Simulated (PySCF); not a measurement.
Gas-phase reaction: 3 GeH3 + 3 H + c-Si3H6 = 3 H3SiGeH3

Method: PySCF energies plus ideal-gas RRHO corrections (1 bar). † marks an energy on the PBE0/def2-TZVP geometry and frequencies; other levels use their own. CCSD(T) freezes the core. 6-31G* has spherical d functions here. Open shells (unrestricted): GeH3 (multiplicity 2), H (multiplicity 2); the rest are closed-shell singlets. B3LYP is the form with VWN-RPA correlation. Ge: all electrons, no relativistic terms. GeH3, c-Si3H6: computed as isolated molecules; such fragments, hydroxides, amides, oligomers or adducts are transient or little studied in the gas. CCSD(T) isn't extrapolated to the basis-set limit; its ΔH°(298 K) is -1192.4 kJ in def2-SVP and -1243.9 kJ in def2-TZVPP. The harmonic model lacks anharmonicity and excited electronic states, which grow with temperature; levels with a mode under 35 cm⁻¹ are left out. Internal rotation in H3SiGeH3 is treated as a harmonic vibration of one conformer, which makes the entropy rough.

ΔH° and ΔS° at 298 K: B3LYP/6-31G* -1227 kJ, -459 J/K; B3LYP/def2-TZVP† -1228 kJ, -463 J/K; CCSD(T)/def2-SVP† -1192 kJ, -463 J/K; HF/def2-TZVP† -998 kJ, -463 J/K; PBE/def2-SVP -1180 kJ, -462 J/K; PBE/def2-TZVP† -1177 kJ, -463 J/K.

With the heat capacities included, give log10 K (1 bar) at 500, 800, 1800, 2000, 2500 K from B3LYP/6-31G*, B3LYP/def2-TZVP†, CCSD(T)/def2-SVP†, HF/def2-TZVP†, PBE/def2-SVP, PBE/def2-TZVP†.


```json
[
 {"T (K)": "500", "B3LYP/6-31G*": "104.0", "B3LYP/def2-TZVP†": "103.9", "CCSD(T)/def2-SVP†": "100.2", "HF/def2-TZVP†": "79.9", "PBE/def2-SVP": "98.9", "PBE/def2-TZVP†": "98.6"},
 {"T (K)": "800", "B3LYP/6-31G*": "55.6", "B3LYP/def2-TZVP†": "55.4", "CCSD(T)/def2-SVP†": "53.1", "HF/def2-TZVP†": "40.4", "PBE/def2-SVP": "52.4", "PBE/def2-TZVP†": "52.2"},
 {"T (K)": "1800", "B3LYP/6-31G*": "10.8", "B3LYP/def2-TZVP†": "10.7", "CCSD(T)/def2-SVP†": "9.7", "HF/def2-TZVP†": "4.0", "PBE/def2-SVP": "9.4", "PBE/def2-TZVP†": "9.2"},
 {"T (K)": "2000", "B3LYP/6-31G*": "7.3", "B3LYP/def2-TZVP†": "7.1", "CCSD(T)/def2-SVP†": "6.2", "HF/def2-TZVP†": "1.1", "PBE/def2-SVP": "6.0", "PBE/def2-TZVP†": "5.8"},
 {"T (K)": "2500", "B3LYP/6-31G*": "0.9", "B3LYP/def2-TZVP†": "0.8", "CCSD(T)/def2-SVP†": "0.1", "HF/def2-TZVP†": "-4.0", "PBE/def2-SVP": "-0.1", "PBE/def2-TZVP†": "-0.3"}
]
```
